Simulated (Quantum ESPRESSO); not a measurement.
```yaml
crystal:
  lattice:
    - [-3.81170, 3.81170, 3.17018]
    - [3.81170, -3.81170, 3.17018]
    - [3.81170, 3.81170, -3.17018]
  atoms:
    - { symbol: Na, position: [0.75000, 0.75000, 0.00000] }
    - { symbol: Na, position: [0.25000, 0.25000, 0.00000] }
    - { symbol: Al, position: [0.25000, 0.75000, 0.50000] }
    - { symbol: Al, position: [0.75000, 0.25000, 0.50000] }
    - { symbol: Se, position: [0.16462, 0.33538, 0.50000] }
    - { symbol: Se, position: [0.83538, 0.66462, 0.50000] }
    - { symbol: Se, position: [0.33538, 0.83538, 0.17076] }
    - { symbol: Se, position: [0.66462, 0.16462, 0.82924] }
```
The cell was made here from a computed Materials Project entry: Se5 and its equivalents moved by 0.04 Å along (0.71, -0.71, 0.00), space group kept. The parent is NaAlSe2 in I4/mcm; whether this form has been observed was not checked. Stability against distortions was not tested.

A lattice sum over point charges, one formal value an element (Na +1, Al +3, Se -2), with no Sternheimer factor, costs far less than a self-consistent run. Taken along the main axis of each site's self-consistent tensor, it gives:

```csv
site,"V along that axis, point charges (a.u.)"
"Na (atoms 1, 2)",0.010
"Al (atoms 3, 4)",0.013
```

Question: How do the values of the PAW reconstruction of the field gradient on a scalar-relativistic PBE ground state (a modified build of Quantum ESPRESSO, JTH datasets) compare?

Answer: 
| site | Vzz, PAW (a.u.) | PAW over point charges |
|---|---|---|
| Na | 0.058 | 6.1 |
| Al | -0.107 | -8.0 |
Along that axis the sign differs on Al.  Cores are frozen. Against all-electron runs on small test molecules, this scheme's |Vzz| missed by −7 % on Al. Na, Se had no test against all-electron runs.
